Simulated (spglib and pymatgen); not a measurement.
## Er$_{12}$(ReC$_{3}$)$_{5}$: a form to analyse

Space group P-62m (No. 189); a = 10.6716 Å, b = 10.6716 Å, c = 5.0340 Å, α = 90.00°, β = 90.00°, γ = 120.00°

```csv
atom,site,symmetry,x,y,z
Er,6j,m..,0.1852,0.4553,0.0000
Er,3g,m2m,0.4261,0.4261,0.5000
Er,3g,m2m,0.7948,0.7948,0.5000
Re,3f,m2m,0.1520,0.1520,0.0000
Re,2d,-6..,0.3333,0.6667,0.5000
C,6k,m..,0.1899,0.4663,0.5000
C,3f,m2m,0.0000,0.6661,0.0000
C,3f,m2m,0.0000,0.5387,0.0000
C,3f,m2m,0.0000,0.2166,0.0000
```

Q: Which reflections appear in the electron diffraction pattern down [210]?

A: one of each Friedel pair, out to 0.75 1/Å (kinematic intensities, thin crystal, no double diffraction; above 0.5 % of the strongest):

```json
[
 {"hkl": "1 -2 0", "g (1/Å)": "0.187", "d (Å)": "5.336", "I (%)": "0.6"},
 {"hkl": "001", "g (1/Å)": "0.199", "d (Å)": "5.034", "I (%)": "1.5"},
 {"hkl": "2 -4 0", "g (1/Å)": "0.375", "d (Å)": "2.668", "I (%)": "6.3"},
 {"hkl": "002", "g (1/Å)": "0.397", "d (Å)": "2.517", "I (%)": "100"},
 {"hkl": "2 -4 1", "g (1/Å)": "0.424", "d (Å)": "2.357", "I (%)": "4.9"},
 {"hkl": "2 -4 -1", "g (1/Å)": "0.424", "d (Å)": "2.357", "I (%)": "4.9"},
 {"hkl": "2 -4 2", "g (1/Å)": "0.546", "d (Å)": "1.831", "I (%)": "3.4"},
 {"hkl": "2 -4 -2", "g (1/Å)": "0.546", "d (Å)": "1.831", "I (%)": "3.4"},
 {"hkl": "3 -6 0", "g (1/Å)": "0.562", "d (Å)": "1.779", "I (%)": "8.1"},
 {"hkl": "3 -6 1", "g (1/Å)": "0.596", "d (Å)": "1.677", "I (%)": "0.7"},
 {"hkl": "3 -6 -1", "g (1/Å)": "0.596", "d (Å)": "1.677", "I (%)": "0.7"},
 {"hkl": "3 -6 2", "g (1/Å)": "0.688", "d (Å)": "1.453", "I (%)": "5.5"},
 {"hkl": "3 -6 -2", "g (1/Å)": "0.688", "d (Å)": "1.453", "I (%)": "5.5"},
 {"hkl": "2 -4 3", "g (1/Å)": "0.704", "d (Å)": "1.420", "I (%)": "2.1"},
 {"hkl": "2 -4 -3", "g (1/Å)": "0.704", "d (Å)": "1.420", "I (%)": "2.1"},
 {"hkl": "4 -8 0", "g (1/Å)": "0.750", "d (Å)": "1.334", "I (%)": "2.7"}
]
```

Coordinates from mp-1203313 of the Materials Project (computed, not measured). Analysis: spglib and pymatgen, 0.01 Å.
